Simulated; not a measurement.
Output of an unnamed-code run (abridged):

```
WARN dft: RAYON_NUM_THREADS=1 ignored (pool sized by the plan → 1); use --threads N
Pseudopotentials: kind: paw
Pseudopotential: K, paw, valence charge 9
Pseudopotential: Li, paw, valence charge 3
Pseudopotential: Al, paw, valence charge 3
Pseudopotential: F, paw, valence charge 7
Crystal: 10 atoms, lattice volume = 125.780 Å³
Basis set: ecut = 420.4159175005146 eV, 2445 PW (Γ), exchange–correlation on 80×80×80 points (8 copies of the dense FFT grid, shifted against one another)
Bands: 43, of which v1, the nominal top of the filled ones, is band 33 counted from 1 (32 counted from 0)
Symmetry: 48 space group operations
Space group: Fm-3m (ITA 225), of the structure as read, at distance tolerance 5.0e-5 Å
k-points: 10 of 125
PAW frozen core: K, regenerated for the run's functional, and the local potential with it
PAW frozen core: Al, regenerated for the run's functional, and the local potential with it
PAW frozen core: F, regenerated for the run's functional, and the local potential with it
Initial density: superposition of atomic densities (neutral atoms: chi_scale 0, normalization atom), corrected by the library's trained network
Initial wavefunctions: pseudopotential atomic-orbital guess
Eigensolver: davidson
Functional: x = pbesol(κ = 0.804, μ = 0.12345679012345678), c = pbesol(β = 0.046)
SCF iter   1: F=—  HF=-8576.588249 eV  |F-HF|=—  |Δ(HF+E_count)|=         —  Δρ=1.37e-2  dr2=1.49e-1  ethr=1.77e-3  ⟨swp⟩=7.4  Hψ=2040  notcnv=0  defer=20
all-band conjugate gradients solve this SCF's bands
preconditioner: auto → Resta (q_TF=auto, 2.450 Å⁻¹)
SCF iter   2: F=—  HF=-8576.543237 eV  |F-HF|=—  |Δ(HF+E_count)|=   4.50e-2  S|Δr|=    0.00e0  Δρ=2.57e-3  dr2=3.20e-3  ethr=2.25e-4  ⟨swp⟩=2.0  Hψ=830  notcnv=0  defer=35
SCF iter   3: F=—  HF=-8576.542533 eV  |F-HF|=—  |Δ(HF+E_count)|=   7.04e-4  S|Δr|=    0.00e0  Δρ=8.67e-4  dr2=6.09e-4  ethr=4.84e-6  ⟨swp⟩=2.1  Hψ=594  notcnv=0  defer=35
SCF iter   4: F=—  HF=-8576.542590 eV  |F-HF|=—  |Δ(HF+E_count)|=   5.69e-5  S|Δr|=    0.00e0  Δρ=1.74e-4  dr2=2.65e-5  ethr=9.22e-7  ⟨swp⟩=2.0  Hψ=543  notcnv=0  defer=35
SCF iter   5: F=—  HF=-8576.542697 eV  |F-HF|=—  |Δ(HF+E_count)|=   1.07e-4  S|Δr|=    0.00e0  Δρ=1.91e-5  dr2=6.16e-7  ethr=4.02e-8  ⟨swp⟩=2.2  Hψ=622  notcnv=0  defer=35
SCF iter   6: F=-8576.542698 eV  HF=-8576.542698 eV  |F-HF|=1.45e-8  |Δ(HF+E_count)|=   9.56e-7  S|Δr|=    0.00e0  Δρ=3.52e-6  dr2=2.49e-8  ethr=1.52e-10  ⟨swp⟩=11.0  Hψ=2036  notcnv=0
SCF 1 converged in 6 iterations: F = -8576.542698 eV  dr2 = 2.49e-8
SCF converged after 6 iterations
Stability not checked (fill_not_monotonic)
Free energy (F): -8576.542698 eV
Harris-Foulkes:  -8576.542698 eV  (|F-HF|=1.45e-8)
Internal energy: -8576.542698 eV  (E = F + TS)
E sigma→0 (E₀):  -8576.542698 eV
Fermi energy:    5.136246 eV
Step filling:    the computed levels leave a gap of 6.4251 eV = 64.7 smearing widths
--- Per-component energies (eV) ---
  E_band       = -450.568576
  E_kinetic    = 1790.808420
  E_local      = -4382.697822  (includes V_loc(G=0)·N_el)
  E_nonlocal   = 443.230181
  E_hartree    = 1573.583457
  E_xc         = -790.964484
  E_vxc        = -981.888499  (∫ρ·V_xc dr)
  E_paw        = -3158.207214  (= ΣΔE_a)
  E_vpaw       = -467.200171  (= ΣTr[D̂ρ^β])
  E_aug_tail   = 0.012264  (compensation charges beyond the density's cutoff)
  E_ewald      = -4052.797065
  E_core_change = 0.489565  (= ΣΔE_core)
  E_smearing   = -0.000000  (= −TS)
  E_closure    = 0.000000  (closes the sum)
  Σ components = -8576.542698   (vs F -8576.542698, Δ=0.00e0)
--- Forces (eV/Å), atoms counted from 1 ---
  atom   1  K      0.00000000    -0.00000000     0.00000000
  atom   2  K     -0.00000000    -0.00000000    -0.00000000
  atom   3  Li     0.00000000    -0.00000000     0.00000000
  atom   4  Al    -0.00000000     0.00000000    -0.00000000
  atom   5  F     -2.26078196    -0.00000000    -0.00000000
  atom   6  F      2.26078196     0.00000000     0.00000000
  atom   7  F      0.00000000    -2.26078196    -0.00000000
  atom   8  F     -0.00000000     2.26078196    -0.00000000
  atom   9  F     -0.00000000     0.00000000    -2.26078196
  atom  10  F     -0.00000000    -0.00000000     2.26078196
  max |Σ_I F_I| component: 1.33e-15 eV/Å
--- Stress (GPa, compression-positive) ---
       -8.265562       0.000000      -0.000000
       -0.000000      -8.265562       0.000000
        0.000000       0.000000      -8.265562
  P = ⅓ Tr σ = -8.2656 GPa (-82.656 kbar)
  The stress holds the Pulay correction. Without it, at fixed plane waves, as pw.x and ABINIT print it: P = -8.8768 GPa
--- Band table (eV; the first three rows and the last of 10) ---
  k-point 0: bands = ["-38.1963", "-23.4424", "-23.3736", "-18.2145", "-17.7495", "-17.7495", "-17.7495", "-17.5066", "-17.5066", "-7.2072", "-7.2072", "-7.2072", "-7.0114", "-7.0114", "-7.0114", "-2.5572", "-0.9197", "-0.9197", "-0.9197", "0.1980", [...]
  k-point 1: bands = ["-38.1963", "-23.4337", "-23.3781", "-18.1880", "-17.7997", "-17.7286", "-17.7286", "-17.5314", "-17.5314", "-7.1727", "-7.1727", "-7.1322", "-7.0130", "-7.0130", "-6.9744", "-2.4402", "-1.0224", "-0.7769", "-0.7769", "0.1299", [...]
  k-point 2: bands = ["-38.1962", "-23.4130", "-23.3918", "-18.1208", "-17.9049", "-17.6732", "-17.6732", "-17.5931", "-17.5931", "-7.0971", "-7.0971", "-7.0352", "-7.0352", "-6.9904", "-6.9303", "-2.2229", "-1.1926", "-0.3936", "-0.3936", "0.1111", [...]
  k-point 9: bands = ["-38.1962", "-23.4058", "-23.3945", "-18.0740", "-17.8737", "-17.7621", "-17.7224", "-17.6105", "-17.5471", "-7.0649", "-7.0506", "-7.0324", "-6.9851", "-6.9358", "-6.9324", "-1.9907", "-0.9225", "-0.7098", "-0.4161", [...]
```

The structure:

```
CELL_PARAMETERS angstrom
      0.00000     3.97674     3.97674
      3.97674     0.00000     3.97674
      3.97674     3.97674     0.00000
ATOMIC_POSITIONS crystal
  K  0.25000 0.25000 0.25000
  K  0.75000 0.75000 0.75000
  Li 0.50000 0.50000 0.50000
  Al 0.00000 0.00000 0.00000
  F  0.74910 0.25090 0.25090
  F  0.25090 0.74910 0.74910
  F  0.25090 0.74910 0.25090
  F  0.74910 0.25090 0.74910
  F  0.25090 0.25090 0.74910
  F  0.74910 0.74910 0.25090
```

Task: Write an input that gives this output.

Result: Other spellings and defaults could give the same log, and not every line can be read from it. The input that was run (DFT, PBEsol, plane waves, default PAW files made with PBE):

Input for the unnamed code:
```yaml
# K2LiAlF6
crystal:
  lattice:
    - [0.000000, 3.976739, 3.976739]
    - [3.976739, 0.000000, 3.976739]
    - [3.976739, 3.976739, 0.000000]
  atoms:
    - { symbol: K, position: [0.250000, 0.250000, 0.250000] }
    - { symbol: K, position: [0.750000, 0.750000, 0.750000] }
    - { symbol: Li, position: [0.500000, 0.500000, 0.500000] }
    - { symbol: Al, position: [0.000000, 0.000000, 0.000000] }
    - { symbol: F, position: [0.749100, 0.250900, 0.250900] }
    - { symbol: F, position: [0.250900, 0.749100, 0.749100] }
    - { symbol: F, position: [0.250900, 0.749100, 0.250900] }
    - { symbol: F, position: [0.749100, 0.250900, 0.749100] }
    - { symbol: F, position: [0.250900, 0.250900, 0.749100] }
    - { symbol: F, position: [0.749100, 0.749100, 0.250900] }
basis:
  ecutwfc: 30.9 Ry
kpoints:
  mp_grid: { grid: [5, 5, 5] }
hamiltonian:
  xc: pbesol
  pseudopotentials: { kind: paw }
scf:
  occupations: { method: cold, width: 0.0073 Ry }
output:
  forces: true
  eigenvalues: true
  stress: true
```

The starting cell was generated: these elements placed on a structure prototype, without a prior relaxation; it need not be a known phase or ordering of this composition. With a pressure of about -8 GPa the cell is away from its equilibrium volume at this level. Forces in this geometry exceed 1 eV/Å. The unnamed code's pressure includes its estimate of the finite-basis (Pulay) stress. Without the estimate this run gives -8.88 GPa.

The unnamed code is a program for electronic structure.
